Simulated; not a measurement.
DFT, PBE, plane waves, the program's default PAW files, spin-polarised: TaNiTe5, supercell, atoms displaced (from the phase in space group 63, mp-8998) (Ni2Te10Ta2), 14 atoms, spin-polarised from a ferromagnetic start (2 μB on Ni), ending non-magnetic. Basis and mesh were picked for this test and aren't claimed converged.

```
Property                                                               Value
---------------------------------------  -----------------------------------
cell                                     7.19, 7.19, 15.13 Å; 90, 90, 150.1°
distance to the nearest atom                                  2.51 to 2.84 Å
task                                                            single point
k mesh                                                                 4×4×1
hamiltonian.xc                                                           pbe
kind of files                                                            paw
scf.occupations.method                                           fermi_dirac
scf.occupations.width                                                0.05 eV
output.forces                                                           true
magnetization.spin_polarized                                            true
binding of workers (--pin)                                               off
k-point pools (--kpoint-pools)                                             1
memory maximum (--max-ram)                                              8GiB
accuracy                                                    medium (default)
basis.precision                                               auto (default)
basis.xc_grid                                                    2 (default)
scf.eigensolver.kind                                          auto (default)
scf.convergence.dr2_threshold                                1e-07 (default)
scf.lower_state_search                                       light (default)
k-points after symmetry (for each spin)                                   10
bands at the start                                                       136
electrons                                                                222
plane waves at Γ                                                        7527
cutoff (eV)                                                              420
FFT grid                                                           50×50×108
symmetry operations                                                        1
```

One run each.

All on 4 threads. Base settings, kept where nothing else is said: scf.mixing.algorithm = auto (default), scf.mixing.preconditioner = auto (default) (scf.mixing.beta, scf.mixing.ndim not set). The settings tried:
- scf.mixing.algorithm = anderson
- scf.mixing.algorithm = broyden, scf.mixing.beta = 1
- scf.mixing.preconditioner = ldos
- scf.mixing.algorithm = broyden, scf.mixing.beta = 0.7
- scf.mixing.ndim = 4
- scf.mixing.preconditioner = none
- scf.mixing.preconditioner = kerker_dos
- scf.mixing.algorithm = anderson, scf.mixing.ndim = 4
- scf.mixing.preconditioner = kerker
- the base settings
- scf.mixing.preconditioner = resta
- scf.mixing.algorithm = anderson, scf.mixing.ndim = 16
- scf.mixing.algorithm = broyden, scf.mixing.preconditioner = none
- scf.mixing.ndim = 16
- scf.mixing.algorithm = msr1
- scf.mixing.algorithm = broyden
- scf.mixing.algorithm = anderson, scf.mixing.ndim = 1
- scf.mixing.algorithm = broyden, scf.mixing.beta = 0.1
- scf.mixing.algorithm = broyden, scf.mixing.preconditioner = kerker
- scf.mixing.preconditioner = local_kerker
- scf.mixing.algorithm = broyden, scf.mixing.beta = 0.3

Task: Predict which of these converge in the fewest SCF iterations (all cycles of the run, searches included).

Result: Fewest SCF iterations (all cycles of the run, searches included): scf.mixing.preconditioner = ldos (14). Most among those that reach the base run's result: scf.mixing.algorithm = anderson, scf.mixing.ndim = 1 (64). All converged.

```json
[
 {"setting": "scf.mixing.preconditioner = ldos", "SCF iterations (all cycles of the run, searches included)": "14", "applications of H to a band": "72263", "end": "converged"},
 {"setting": "scf.mixing.preconditioner = kerker_dos", "SCF iterations (all cycles of the run, searches included)": "18", "applications of H to a band": "82432", "end": "converged"},
 {"setting": "scf.mixing.preconditioner = local_kerker", "SCF iterations (all cycles of the run, searches included)": "19", "applications of H to a band": "92624", "end": "converged"},
 {"setting": "scf.mixing.ndim = 16", "SCF iterations (all cycles of the run, searches included)": "19", "applications of H to a band": "84526", "end": "converged"},
 {"setting": "the base settings", "SCF iterations (all cycles of the run, searches included)": "20", "applications of H to a band": "90675", "end": "converged"},
 {"setting": "scf.mixing.algorithm = msr1", "SCF iterations (all cycles of the run, searches included)": "20", "applications of H to a band": "90675", "end": "converged"},
 {"setting": "scf.mixing.preconditioner = kerker", "SCF iterations (all cycles of the run, searches included)": "21", "applications of H to a band": "94173", "end": "converged"},
 {"setting": "scf.mixing.algorithm = broyden, scf.mixing.beta = 0.7", "SCF iterations (all cycles of the run, searches included)": "21", "applications of H to a band": "103615", "end": "converged"},
 {"setting": "scf.mixing.algorithm = broyden, scf.mixing.beta = 1", "SCF iterations (all cycles of the run, searches included)": "21", "applications of H to a band": "106694", "end": "converged"},
 {"setting": "scf.mixing.algorithm = anderson, scf.mixing.ndim = 16", "SCF iterations (all cycles of the run, searches included)": "21", "applications of H to a band": "86725", "end": "converged"},
 {"setting": "scf.mixing.algorithm = broyden", "SCF iterations (all cycles of the run, searches included)": "23", "applications of H to a band": "99402", "end": "converged"},
 {"setting": "scf.mixing.algorithm = anderson", "SCF iterations (all cycles of the run, searches included)": "23", "applications of H to a band": "95429", "end": "converged"},
 {"setting": "scf.mixing.algorithm = broyden, scf.mixing.beta = 0.3", "SCF iterations (all cycles of the run, searches included)": "23", "applications of H to a band": "99402", "end": "converged"},
 {"setting": "scf.mixing.ndim = 4", "SCF iterations (all cycles of the run, searches included)": "23", "applications of H to a band": "112132", "end": "converged"},
 {"setting": "scf.mixing.algorithm = broyden, scf.mixing.preconditioner = none", "SCF iterations (all cycles of the run, searches included)": "25", "applications of H to a band": "120719", "end": "converged"},
 {"setting": "scf.mixing.algorithm = broyden, scf.mixing.preconditioner = kerker", "SCF iterations (all cycles of the run, searches included)": "27", "applications of H to a band": "113882", "end": "converged"},
 {"setting": "scf.mixing.algorithm = anderson, scf.mixing.ndim = 4", "SCF iterations (all cycles of the run, searches included)": "28", "applications of H to a band": "107203", "end": "converged"},
 {"setting": "scf.mixing.preconditioner = none", "SCF iterations (all cycles of the run, searches included)": "30", "applications of H to a band": "120663", "end": "converged"},
 {"setting": "scf.mixing.preconditioner = resta", "SCF iterations (all cycles of the run, searches included)": "30", "applications of H to a band": "120663", "end": "converged"},
 {"setting": "scf.mixing.algorithm = broyden, scf.mixing.beta = 0.1", "SCF iterations (all cycles of the run, searches included)": "35", "applications of H to a band": "140283", "end": "converged"},
 {"setting": "scf.mixing.algorithm = anderson, scf.mixing.ndim = 1", "SCF iterations (all cycles of the run, searches included)": "64", "applications of H to a band": "186312", "end": "converged"}
]
```

5 planned settings were not run, for want of time.

Keys are those of the program.
